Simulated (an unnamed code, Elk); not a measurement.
## NaGeCl3: X-ray structure factors from the self-consistent density

The structure of NaGeCl3 used here is made up (a known structure type with other elements) and was relaxed beforehand with r2SCAN. The aim is the Fourier transform of its all-electron density, F(hkl), set beside the sum over free spherical atoms that refinements use.

Main program and level: Elk 11.2.3 (patched build); DFT, PBE, all-electron APW+lo, Dirac cores, scalar-relativistic bands, static density, no spin.

This account leaves out most program logs.

The structure was built from a prototype and need not be the compound's stable phase.

### Step 1. Set-up

It takes space group R3m (No. 160, trigonal). The conventional cell has a = 7.348 Å, b = 7.348 Å, c = 10.760 Å, α = 90.00°, β = 90.00°, γ = 120.00°. Nearest to Ge lie 3 Cl at 2.36 Å. Nearest to Cl lie 1 Ge at 2.36 Å and 1 Na at 2.74 Å. Na has 3 Cl at 2.74 Å nearest. Farther neighbours and most contacts between anions are not listed.

### Step 2. Ground state and structure factors

An all-electron density is needed, since X-rays see the cores too. Task 0 finds the density and task 195 Fourier-transforms it; tshift is off so that phases refer to the origin typed.

File elk.in:

```
tasks
  0
  195

xctype
  20

spinpol
  .false.

rgkmax
  7.0

gmaxvr
  14.0

lmaxo
  7

lmaxapw
  8

swidth
  0.002

tshift
  .false.

ramdisk
  .false.

hmaxvr
  5.5

maxscl
  120

epspot
  1e-06

sppath
  './'

avec
  6.94271478528 4.00837824981 6.77783623377
  -6.94271478528 4.00837824981 6.77783623377
  0.00000000000 -8.01675650076 6.77783623310

atoms
  3
  'Ge.in'
  1
  0.4938495019 0.4938495019 0.4938495019   0.000000 0.000000 0.000000
  'Cl.in'
  3
  0.9243156578 0.4526027995 0.4526027995   0.000000 0.000000 0.000000
  0.4526027995 0.9243156578 0.4526027995   0.000000 0.000000 0.000000
  0.4526027995 0.4526027995 0.9243156578   0.000000 0.000000 0.000000
  'Na.in'
  1
  1.1303959413 1.1303959413 1.1303959413   0.000000 0.000000 0.000000

ngridk
  4 4 4
```

Command:

```
> OMP_NUM_THREADS=4 elk
```

Wall time 62 s (4 threads of Arm Neoverse V1, shared host); peak memory 0.23 GiB.

SFACRHO.OUT:

```text

h k l indices transformed by vhmat matrix:
   1.000000000       0.000000000       0.000000000    
   0.000000000       1.000000000       0.000000000    
   0.000000000       0.000000000       1.000000000    

      h      k      l  multipl.   |H|            Re(F)            Im(F)           |F|

      0      0      0      1   0.0000000       94.000000      0.10559680E-15   94.000000    
      0     -1      0      3  0.60703854      -39.136899      -10.424119       40.501348    
      0      0      1      3  0.60703854      -39.136899       10.424119       40.501348    
      1      0      1      3  0.80929027       18.888994       19.415170       27.087689    
     -1     -1      0      3  0.80929027       18.888994      -19.415170       27.087689    
     -1      0      1      6  0.90500409       23.372593      0.26680535E-10   23.372593    
      1      1      1      1  0.92701935      -14.649838      -28.198795       31.777190    
     -1     -1     -1      1  0.92701935      -14.649838       28.198795       31.777190    
      1     -1      1      3   1.0897377       15.824655      -6.2656047       17.019915    
     -1      1     -1      3   1.0897377       15.824655       6.2656047       17.019915    
      0      0      2      3   1.2140771       53.748388      -18.129799       56.723706    
     -2      0      0      3   1.2140771       53.748388       18.129799       56.723706    
      1      2      0      6   1.2955297      -37.752513       18.829473       42.187691    
     -1     -2      0      6   1.2955297      -37.752513      -18.829473       42.187691    
      2      1      1      3   1.3419279       12.428068       6.2854837       13.927102    
     -1     -2     -1      3   1.3419279       12.428068      -6.2854837       13.927102    
      0     -1      2      6   1.4165312      -28.378688       16.150125       32.652357    
     -2      0      1      6   1.4165312      -28.378688      -16.150125       32.652357
```

Elk indexes on the primitive cell of elk.in and gives |H| = 4π sin θ/λ in inverse bohr. Below, one row stands for each form hkl of the conventional cell (m members, Friedel mates merged), F is for one primitive cell and the density is static (no thermal factor). Free-atom factors are Waasmaier and Kirfel's, and R is Σm||F|−|F'||/Σm|F|.

| hkl | m | sin θ/λ (Å⁻¹) | abs F, DFT | neutral atoms | diff. | abs of complex diff. |
| --- | --- | --- | --- | --- | --- | --- |
| 101 | 6 | 0.091 | 40.501 | 40.322 | +0.179 | 0.180 |
| 012 | 6 | 0.122 | 27.088 | 27.228 | -0.140 | 0.280 |
| 110 | 6 | 0.136 | 23.373 | 23.657 | -0.284 | 0.284 |
| 003 | 2 | 0.139 | 31.777 | 31.416 | +0.361 | 0.504 |
| 021 | 6 | 0.164 | 17.020 | 16.668 | +0.352 | 0.353 |
| 202 | 6 | 0.183 | 56.724 | 56.426 | +0.298 | 0.445 |
| 113 | 12 | 0.195 | 42.188 | 42.078 | +0.109 | 0.211 |
| 104 | 6 | 0.202 | 13.927 | 14.003 | -0.076 | 0.124 |
| 211 | 12 | 0.213 | 32.652 | 32.503 | +0.149 | 0.172 |
| 122 | 12 | 0.228 | 15.273 | 15.338 | -0.064 | 0.108 |
| 300 | 6 | 0.236 | 22.196 | 22.175 | +0.021 | 0.089 |
| 024 | 6 | 0.243 | 41.797 | 41.794 | +0.002 | 0.169 |
| 015 | 6 | 0.245 | 24.464 | 24.629 | -0.165 | 0.217 |
| 220 | 6 | 0.272 | 59.360 | 59.477 | -0.117 | 0.117 |
| 033 | 6 | 0.274 | 33.607 | 33.679 | -0.072 | 0.191 |
| 303 | 6 | 0.274 | 41.670 | 41.763 | -0.093 | 0.115 |
| 006 | 2 | 0.279 | 38.075 | 38.241 | -0.167 | 0.233 |
| 214 | 12 | 0.279 | 19.559 | 19.573 | -0.014 | 0.045 |

### Step 3. The highest occupied states alone

An energy window below the Fermi level keeps the highest occupied states, to see at which angles they scatter; shallow core shells can lie inside it and anion s states outside. No new self-consistency is needed.

Edit elk.in of step 2 so:

```diff
@@ -1,3 +1,2 @@
 tasks
-  0
   195
@@ -40,2 +39,5 @@
 
+wsfac
+  -0.505460 0.345780
+
 sppath
```

Command:

```
> OMP_NUM_THREADS=4 elk
```

The job ended after 18 s (4 threads; peak memory 0.16 GiB).

States within 15 eV below the Fermi level hold 20.00 electrons; any levels below the window count with the cores. Their amplitudes can exceed the total, where window and core parts have opposite phase:

| hkl | sin θ/λ (Å⁻¹) | abs F, window | abs F, all |
| --- | --- | --- | --- |
| 101 | 0.091 | 6.474 | 40.501 |
| 012 | 0.122 | 2.713 | 27.088 |
| 110 | 0.136 | 1.760 | 23.373 |
| 003 | 0.139 | 8.368 | 31.777 |
| 021 | 0.164 | 6.506 | 17.020 |
| 202 | 0.183 | 6.864 | 56.724 |
| 113 | 0.195 | 2.316 | 42.188 |
| 104 | 0.202 | 1.235 | 13.927 |
| 211 | 0.213 | 1.989 | 32.652 |
| 122 | 0.228 | 0.934 | 15.273 |

### Step 4. Another functional

The difference from free atoms is small, so it is set against the change that LDA (Perdew-Wang) makes.

Edit elk.in of step 3 so:

```diff
@@ -1,2 +1,3 @@
 tasks
+  0
   195
@@ -4,3 +5,3 @@
 xctype
-  20
+  3
 
@@ -39,5 +40,2 @@
 
-wsfac
-  -0.505460 0.345780
-
 sppath
```

Command:

```
> OMP_NUM_THREADS=4 elk
```

Elapsed: 48 s, on 4 threads; peak memory 0.21 GiB.

Against the first run R = 0.07 %; the largest change is -0.067 at 021.

### Step 5. Basis size

A smaller basis shows how fast F responds to it; the change is likely larger than the basis error of the first run, but doesn't show convergence.

Edit elk.in of step 4 so:

```diff
@@ -5,3 +5,3 @@
 xctype
-  3
+  20
 
@@ -11,3 +11,3 @@
 rgkmax
-  7.0
+  5.5
```

Command:

```
> OMP_NUM_THREADS=4 elk
```

Wall time 34 s (4 threads); peak memory 0.2 GiB; 69 s of CPU time.

Against the first run R = 0.05 %; the largest change is +0.051 at 009.

### Step 6. Settings against the effect

| run | R against the first run (%) | R against neutral atoms, low angle (%) | wall time |
| --- | --- | --- | --- |
| PBE, rgkmax 7 | 0.00 | 0.41 | 62 s |
| LDA (Perdew-Wang) | 0.07 | 0.38 | 48 s |
| rgkmax 5.5 | 0.05 | 0.41 | 34 s |

### Step 7. What came out

```yaml
r_against_neutral_atoms_sin_theta_lambda_0p3_a_minus1: 0.41 %
r_against_neutral_atoms_0p3_to_0p63_a_minus1: 0.25 %
```

Independent neutral atoms miss the calculated amplitudes by R = 0.41 % below 0.3 Å⁻¹ and 0.25 % from there to 0.63 Å⁻¹; by shells, 0.71 % below 0.15 Å⁻¹ (4 forms), 0.37 % 0.15 to 0.3 (17 forms), 0.32 % 0.3 to 0.45 (37 forms), 0.22 % above 0.45 (91 forms). Bonding, aspherical density and the tables' own atoms all enter these figures, and the runs don't part them. The largest change of an amplitude is +0.36 electrons, at 003. R counts amplitudes alone; phases shift too. The window's part falls from 20.0 electrons at the origin to at most 0.32 between 0.45 and 0.63 Å⁻¹. Below 0.3 Å⁻¹ the changes that finished (LDA (Perdew-Wang) and rgkmax 5.5) move F by R = 0.05 % at most, against the 0.41 % that separates it from free atoms. The k-mesh has no finished test. Part of the difference isn't bonding: the tables are fits to free atoms and ions calculated by other methods than this functional. Thermal motion, anomalous dispersion and extinction are left out.

[Logs are printed without paths, hosts, clocks, repeated set-up lines and the standing remarks that a program may print on its own settings, such as how far it seeks lower states.]

[Hosts, paths, dates, database ids (printed as entryN), source tags and the programs' standing remarks are cut or masked in the printed files.]
